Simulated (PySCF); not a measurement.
Gas-phase reaction: 2 InH + InI₃ ⇌ 3 InI + H₂

Energies from PySCF, thermal terms from the rigid-rotor harmonic-oscillator model, ideal gas at 1 bar. † marks an energy on the PBE0/def2-TZVP geometry and frequencies. All species are closed-shell singlets. B3LYP is the form with VWN-RPA correlation. I, In: scalar-relativistic def2 core potential, no spin-orbit coupling. InH: computed as isolated molecules; such fragments, hydroxides, amides, oligomers or adducts are transient or little studied in the gas. The harmonic model lacks anharmonicity and excited electronic states, which grow with temperature; levels with a mode under 35 cm⁻¹ are left out. Soft modes under 120 cm⁻¹ make the harmonic entropy rough for InI₃.

```tsv
level	ΔE electronic, kJ	ΔH°(298 K), kJ	ΔS°(298 K), J/K	ΔG°(1200 K), kJ
B3LYP/def2-TZVP†	-276	-267	119	-407
BLYP/def2-TZVP†	-294	-286	119	-425
HF/def2-TZVP†	-233	-224	119	-363
r2SCAN/def2-TZVP†	-248	-239	119	-379
ωB97M-V/def2-TZVP†	-228	-219	119	-358
```
ΔH° is lowest at BLYP/def2-TZVP† and highest at ωB97M-V/def2-TZVP†. No reference value is set beside these.
